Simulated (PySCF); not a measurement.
C2H3BO3, SMILES O=C1B(O)OC1. The structure is a stationary point at TPSSh-D3(BJ)/def2-SVP. This is a generated structure with no PubChem entry under its InChIKey; it may be hypothetical. Other conformers were not sampled.

Q: Give the equilibrium geometry at TPSSh-D3(BJ)/def2-SVP (PySCF confirms it by a frequency run) as Cartesian coordinates in Å, and its point group. (Estimate from the structure and the level; the computed values follow.)

A: Several could match; the one computed here: point group Cs.
```xyz
9

O     -1.3133     1.6150     0.0000
C     -0.4240     0.8037     0.0000
C      1.1218     0.9379     0.0000
O      1.2767    -0.5157     0.0000
B     -0.0731    -0.7878     0.0000
O     -0.6313    -2.0121     0.0000
H      1.5599     1.3900     0.9047
H      1.5599     1.3900    -0.9047
H     -1.5987    -1.9891     0.0000
```
